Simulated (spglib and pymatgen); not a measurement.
Simulated powder pattern, Cu Kα1, λ = 1.54056 Å (kinematic, ideal powder, no thermal factors, no anomalous dispersion; the 14 strongest lines at most, above 1 %, up to 2θ = 90°):

| 2θ (°) | I/Imax (%) |
|---|---|
| 16.81 | 16 |
| 23.86 | 18 |
| 38.15 | 79 |
| 41.95 | 70 |
| 44.63 | 100 |
| 48.83 | 36 |
| 51.23 | 25 |
| 55.05 | 12 |
| 57.99 | 22 |
| 66.30 | 6.7 |
| 71.55 | 7.0 |
| 74.11 | 23 |
| 76.64 | 40 |
| 78.52 | 11 |

Problem. To which candidate does the pattern belong?
(A) Tm6GaNi2, Immm (No. 71), a = 9.1120 Å, b = 9.3905 Å, c = 9.6895 Å, α = β = γ = 90.00°
(B) TmNiB4, Pbam (No. 55), a = 5.8791 Å, b = 11.3933 Å, c = 3.3911 Å, α = β = γ = 90.00°
(C) Tm2(Ni7B2)3, Fm-3m (No. 225), a = b = c = 10.5408 Å, α = β = γ = 90.00°
(D) Tm3Ni7B2, P6₃/mmc (No. 194), a = b = 5.0283 Å, c = 14.2346 Å, α = β = 90.00°, γ = 120.00°

Solution. C, Tm2(Ni7B2)3, Fm-3m (No. 225), a = b = c = 10.5408 Å, α = β = γ = 90.00°

Other candidates: Tm6GaNi2, DFT-relaxed, Materials Project mp-1188961; TmNiB4, DFT-relaxed, Materials Project mp-1190739; Tm3Ni7B2, DFT-relaxed, Materials Project mp-1005955.

The structure is the DFT-relaxed one (GGA, GGA+U or r2SCAN) of Materials Project entry mp-21608. (spglib and pymatgen; tolerance 0.01 Å.)
